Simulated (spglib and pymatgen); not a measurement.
```
CELL_PARAMETERS angstrom
      8.43955     0.00000     0.00000
      0.00000    10.46051     3.05205
      0.00000   -10.46051     3.05205
ATOMIC_POSITIONS crystal
  Rb 0.25000 0.69404 0.32104
  Rb 0.75000 0.32104 0.69404
  Ta 0.25000 0.64596 0.85478
  Ta 0.75000 0.85478 0.64596
  Cu 0.50000 0.76139 0.76139
  Cu 0.00000 0.76139 0.76139
  Cu 0.25000 0.14473 0.35487
  Cu 0.75000 0.35487 0.14473
  Te 0.25000 0.49650 0.49776
  Te 0.75000 0.49776 0.49650
  Te 0.25000 0.29480 0.71090
  Te 0.75000 0.71090 0.29480
  Te 0.50686 0.89385 0.10507
  Te 0.49314 0.10507 0.89385
  Te 0.99314 0.89385 0.10507
  Te 0.00686 0.10507 0.89385
```

Question: Give it as an XYZ file.

Answer: 
```xyz
16
Lattice="8.4396 0.0000 0.0000 0.0000 10.4605 3.0520 0.0000 -10.4605 3.0520" Properties=species:S:1:pos:R:3 pbc="T T T"
Rb     2.1099     3.9018     3.0981
Rb     6.3297    -3.9018     3.0981
Ta     2.1099    -2.1844     4.5803
Ta     6.3297     2.1844     4.5803
Cu     4.2198     0.0000     4.6476
Cu     0.0000     0.0000     4.6476
Cu     2.1099    -2.1982     1.5248
Cu     6.3297     2.1982     1.5248
Te     2.1099    -0.0132     3.0345
Te     6.3297     0.0132     3.0345
Te     2.1099    -4.3526     3.0694
Te     6.3297     4.3526     3.0694
Te     4.2777     8.2510     3.0487
Te     4.1619    -8.2510     3.0487
Te     8.3817     8.2510     3.0487
Te     0.0579    -8.2510     3.0487
```

The structure is the DFT-relaxed one (GGA, GGA+U or r2SCAN) of Materials Project entry mp-1205413. (spglib and pymatgen; tolerance 0.01 Å.)
